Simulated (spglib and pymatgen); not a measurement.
```cif
data_Br24Cs8Tl4Y4
_chemical_formula_sum 'Cs8 Y4 Tl4 Br24'
_space_group_name_H-M_alt 'Fm-3m'
_space_group_IT_number 225
_space_group_name_Hall '-F 4 2 3'
_cell_length_a 12.04433
_cell_length_b 12.04433
_cell_length_c 12.04433
_cell_angle_alpha 90.000
_cell_angle_beta 90.000
_cell_angle_gamma 90.000
loop_
_atom_site_label
_atom_site_type_symbol
_atom_site_symmetry_multiplicity
_atom_site_Wyckoff_symbol
_atom_site_fract_x
_atom_site_fract_y
_atom_site_fract_z
_atom_site_occupancy
Cs1 Cs 8 c 0.25000 0.25000 0.25000 1
Y1 Y 4 a 0.00000 0.00000 0.00000 1
Tl1 Tl 4 b 0.50000 0.50000 0.50000 1
Br1 Br 24 e 0.00000 0.00000 0.23258 1
```

Q: Decompose the zone-centre vibrations into irreducible representations and say which are IR or Raman active.

A: Point group m-3m, 10 atoms in the primitive cell, 30 modes. Γ = A1g + Eg + T1g + 2T2g + 5T1u + T2u. Acoustic: T1u. IR active: 4T1u. Raman active: A1g + Eg + 2T2g. Silent: T1g + T2u. (Labels as in phonopy's character tables, standard setting.)

Coordinates from mp-1112106 of the Materials Project (computed, not measured). Worked out with spglib and pymatgen to 0.01 Å.
